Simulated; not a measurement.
# Direct or indirect: HfSeO sheet (P3m1)

```
CELL_PARAMETERS angstrom
3.46595 0.00000 0.00000
-1.73297 3.00160 0.00000
0.00000 0.00000 29.22332
ATOMIC_POSITIONS crystal
Hf 0.66667 0.33333 0.33649
Se 0.00000 0.00000 0.27673
O 0.33333 0.66667 0.36411
```

Method: PBE, independent particles, without spin-orbit coupling, line width 0.15 eV (Gaussian). The band structure gives a fundamental gap of 1.15 eV. The spectrum of vertical transitions near the edge:

```json
{"E (eV)": "0.66", "absorbance (%), E ∥ xy": "0.00"}
{"E (eV)": "0.78", "absorbance (%), E ∥ xy": "0.00"}
{"E (eV)": "0.90", "absorbance (%), E ∥ xy": "0.00"}
{"E (eV)": "1.02", "absorbance (%), E ∥ xy": "0.00"}
{"E (eV)": "1.14", "absorbance (%), E ∥ xy": "0.00"}
{"E (eV)": "1.26", "absorbance (%), E ∥ xy": "0.00"}
{"E (eV)": "1.38", "absorbance (%), E ∥ xy": "0.01"}
{"E (eV)": "1.50", "absorbance (%), E ∥ xy": "0.12"}
{"E (eV)": "1.62", "absorbance (%), E ∥ xy": "1.21"}
{"E (eV)": "1.74", "absorbance (%), E ∥ xy": "3.90"}
{"E (eV)": "1.86", "absorbance (%), E ∥ xy": "6.10"}
{"E (eV)": "1.98", "absorbance (%), E ∥ xy": "6.79"}
{"E (eV)": "2.10", "absorbance (%), E ∥ xy": "7.28"}
{"E (eV)": "2.22", "absorbance (%), E ∥ xy": "8.18"}
{"E (eV)": "2.34", "absorbance (%), E ∥ xy": "9.50"}
{"E (eV)": "2.46", "absorbance (%), E ∥ xy": "11.28"}
{"E (eV)": "2.58", "absorbance (%), E ∥ xy": "12.26"}
{"E (eV)": "2.70", "absorbance (%), E ∥ xy": "10.41"}
{"E (eV)": "2.82", "absorbance (%), E ∥ xy": "7.47"}
{"E (eV)": "2.94", "absorbance (%), E ∥ xy": "5.54"}
```

Question: Is the gap direct or indirect, and about where do vertical transitions set in?

Answer: Indirect, by the band path, whose least direct gap is 1.72 eV. The curves fit this: they stay near zero above 1.15 eV and rise only from about 1.7 eV, though a forbidden direct transition would look alike. Lines are broadened by 0.15 eV, which spreads the edge, and phonons, which would give weak absorption from the fundamental gap up, are left out.

Note: cells built here by substitution need not match a known phase.

Wall times of the underlying runs (PBE, HfSeO, 3 atoms, cutoff 420 eV), all on 4 threads of Intel Xeon 6975P-C (Granite Rapids), shared host:

| run | k-mesh | dense mesh | wall time |
| --- | --- | --- | --- |
| cell relaxation | 8×8×1 | – | 13 s |
| SCF and bands | 7×7×1 | – | 5.3 s |
| SCF and optical response | 7×7×1 | 21×21×1 | 49 s |

[Logs are printed without paths, hosts, clocks, repeated set-up lines and the standing remarks that a program may print on its own settings, such as how far it seeks lower states.]
